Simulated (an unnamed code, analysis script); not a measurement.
## Free-standing square Mo monolayer, spacing 3.288 Å: magnetic anisotropy by several levels: cost of one run

unnamed code; unnamed-code DFT on spinors with self-consistent spin-orbit coupling, moments typed along an axis; PBE, PAW set soft_1; PAW set soft_1. The cell holds 1 atom.

Contents of input.yaml:

```yaml
crystal:
  lattice:
    - [3.288, 0.0, 0.0]
    - [0.0, 3.288, 0.0]
    - [0.0, 0.0, 14.0]
  atoms:
    - { symbol: Mo, position: [0.0, 0.0, 0.5], spin: 3.19, spin_axis: [0.0, 0.0, 1.0] }
kpoints:
  mp_grid: { grid: [16, 16, 1] }
hamiltonian:
  xc: pbe
  noncollinear_xc: locally_collinear
  pseudopotentials: { kind: paw_fr, paw: { folder: soft_1 } }
scf:
  occupations: { method: fermi_dirac, width: 0.05 }
  max_iter: 120
  convergence: { dr2_threshold: 1.0e-08 }
  lower_state_search: "off"
basis:
  ecutwfc: 420.0
magnetization:
  noncollinear: true
  spin_orbit: true
output:
  hubbard: { sites: [{ species: Mo, l: d }] }
```

Launch:

```console
$ dft run input.yaml --threads 1 --pin off --max-ram 2048MiB --backend cpu --events-out ev --progress --plain --runs-dir out
```

For reference, a run of the same kind (1 atom, 21 k-points, 22 bands, 2,991 plane waves and two-component spinors; 12 SCF cycles) took 21 s and 0.6 GiB on the same hardware.

What time and memory should one allow on 1 thread of Intel Xeon at 2.60GHz (Ice Lake), shared host?

A cutoff of 420 eV is a sphere of radius 10.5 Å⁻¹, so a cell of 151 Å³ holds about V·G³/6π² = 2,958 plane waves. Symmetry cuts the 16×16×1 mesh from 256 to 45 points. The run has 45 k-points, 22 bands, 2,991 plane waves and two-component spinors. Taking the work of a cycle as k-points × spins × bands × plane waves, that is 2.1 times the reference, or 46 s at the reference's 12 cycles. The run needed 13 SCF cycles, which makes it about 50 s. One copy of the wavefunctions takes 0.088 GiB at 16 bytes a coefficient, against 0.041 GiB in the reference; grids, projectors and work arrays come on top. Measured: about 33 s, with a peak of 0.7 GiB. The run was quicker than this simple count says.

[Logs and program files are shortened in this print: banners, set-up blocks, solver, clock and traceback lines can be left out without a mark of their own.]

[Logs are printed without paths, hosts, clocks, repeated set-up lines and the standing remarks that a program may print on its own settings, such as how far it seeks lower states.]

[Hosts, paths, dates, database ids (printed as entryN), source tags and the programs' standing remarks are cut or masked in the printed files.]
